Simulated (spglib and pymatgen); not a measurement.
# BaZnCuF₇: a form to analyse

Space group P2₁/c (No. 14); a = 5.615 Å, b = 9.980 Å, c = 9.630 Å, α = 90.00°, β = 93.27°, γ = 90.00°

| atom | site | symmetry | x | y | z |
|---|---|---|---|---|---|
| Ba | 4e | 1 | 0.7405 | 0.1821 | 0.0005 |
| Zn | 4e | 1 | 0.3027 | 0.3986 | 0.1892 |
| Cu | 4e | 1 | 0.1944 | 0.1128 | 0.3123 |
| F | 4e | 1 | 0.1079 | 0.5569 | 0.1222 |
| F | 4e | 1 | 0.6393 | 0.4512 | 0.1295 |
| F | 4e | 1 | 0.4747 | 0.2073 | 0.2518 |
| F | 4e | 1 | 0.1114 | 0.0424 | 0.1343 |
| F | 4e | 1 | 0.2605 | 0.1917 | 0.4979 |
| F | 4e | 1 | 0.0221 | 0.2759 | 0.2527 |
| F | 4e | 1 | 0.3861 | 0.4576 | 0.3766 |

Primitive lattice vectors (Å):
```
 5.6148   0.0000   0.0000
 0.0000   9.9796   0.0000
-0.5489   0.0000   9.6140
```

Problem. Compute the reciprocal basis b1, b2, b3 (a_i·b_j = 2π δ_ij).

Solution. rows in 1/Å:
```
1.1190  0.0000  0.0639
0.0000  0.6296  0.0000
0.0000  0.0000  0.6535
```

Zone volume 0.4605 Å⁻³.

Problem. How many irreducible k-points remain of a Γ-centred 6×4×4 mesh, with time reversal?

Solution. 42 of 96.

Coordinates from mp-1041302 of the Materials Project (computed, not measured). (spglib and pymatgen; tolerance 0.01 Å.)
